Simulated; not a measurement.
Zero-point energy: PBE against B3LYP (VWN5) for 12 period-3 main-group species (kcal/mol; each level at its own relaxed geometries; where no basis is named, def2-TZVP; DFT functionals carry a dispersion term only where D3 is named).

```json
[
 {"species": "AlH3(NMe3), singlet", "quantity": "harmonic zero-point energy", "PBE": "87.42", "B3LYP (VWN5)": "90.02", "PBE − B3LYP (VWN5)": "-2.60"},
 {"species": "H9N3Si3 (SMILES N1[SiH2]N[SiH2]N[SiH2]1), singlet", "quantity": "harmonic zero-point energy", "PBE": "61.96", "B3LYP (VWN5)": "63.92", "PBE − B3LYP (VWN5)": "-1.96"},
 {"species": "C2H9FSi2 (SMILES C[C@@H]([SiH3])[SiH2]F), singlet", "quantity": "harmonic zero-point energy", "PBE": "60.98", "B3LYP (VWN5)": "62.89", "PBE − B3LYP (VWN5)": "-1.90"},
 {"species": "C2H8OSi (SMILES CO[SiH2]C), singlet", "quantity": "harmonic zero-point energy", "PBE": "58.35", "B3LYP (VWN5)": "60.02", "PBE − B3LYP (VWN5)": "-1.68"},
 {"species": "CH6F2Si2 (SMILES FC(F)[SiH2][SiH3]), singlet", "quantity": "harmonic zero-point energy", "PBE": "38.65", "B3LYP (VWN5)": "40.05", "PBE − B3LYP (VWN5)": "-1.40"},
 {"species": "C2H6Cl2Si (SMILES C[Si@H](Cl)CCl), singlet", "quantity": "harmonic zero-point energy", "PBE": "46.20", "B3LYP (VWN5)": "47.47", "PBE − B3LYP (VWN5)": "-1.28"},
 {"species": "C2H5FSi2 (SMILES FC1=C([SiH3])[SiH2]1), singlet", "quantity": "harmonic zero-point energy", "PBE": "33.52", "B3LYP (VWN5)": "34.71", "PBE − B3LYP (VWN5)": "-1.20"},
 {"species": "C2H5FSi (SMILES C=C(F)[SiH3]), singlet", "quantity": "harmonic zero-point energy", "PBE": "35.87", "B3LYP (VWN5)": "37.06", "PBE − B3LYP (VWN5)": "-1.19"},
 {"species": "CH5FSi2, F[SiH2]C=[SiH2] (C1), singlet", "quantity": "harmonic zero-point energy", "PBE": "31.56", "B3LYP (VWN5)": "32.66", "PBE − B3LYP (VWN5)": "-1.10"},
 {"species": "H6S2Si2 (SMILES S[SiH2][SiH2]S), singlet", "quantity": "harmonic zero-point energy", "PBE": "32.58", "B3LYP (VWN5)": "33.57", "PBE − B3LYP (VWN5)": "-0.99"},
 {"species": "Cl2H4OSi2 (SMILES [SiH3]O[SiH](Cl)Cl), singlet", "quantity": "harmonic zero-point energy", "PBE": "25.95", "B3LYP (VWN5)": "26.83", "PBE − B3LYP (VWN5)": "-0.88"},
 {"species": "C2H3FSi, bonds 1 C–C, 3 C–H, 1 C–Si, 1 F–Si (Cs), singlet", "quantity": "harmonic zero-point energy", "PBE": "26.84", "B3LYP (VWN5)": "27.67", "PBE − B3LYP (VWN5)": "-0.83"}
]
```

Over these rows PBE lies above B3LYP (VWN5) in 0 and below it in 12. Mean signed difference -1.42 kcal/mol (median -1.24), mean absolute 1.42 kcal/mol. Range: -2.60 (AlH3(NMe3), singlet) to -0.83 (C2H3FSi, bonds 1 C–C, 3 C–H, 1 C–Si, 1 F–Si (Cs), singlet); the mean absolute value is 3.1 % of the mean B3LYP (VWN5) value.

B3LYP (VWN5) is itself an approximate functional, so these are differences between two approximations. How the rows were picked: each rests on the lowest structure that B3LYP (VWN5) found for a species, here main-group singlets alone, and only if it has the bonds drawn (isomer and cluster sets apart). 98 such values of this class stand on points that pass the checks (modes over 15 cm⁻¹, clear bonding, no singlet with degenerate open orbitals and, where defined, T1 under 0.022 for singlets or 0.03 for open shells and <S²> within 0.1 of the pure value); species with a large T1 in CCSD(T) are not taken. For 92 of them PBE reaches like points (same bonds, angles within 12°, torsions within 30°, angle sums at three-coordinate atoms within 8°) that pass too; the other 6 are left out, so the spread may be understated. These 12, one a species, are a random draw from those not tabulated elsewhere. Differences are taken before rounding.
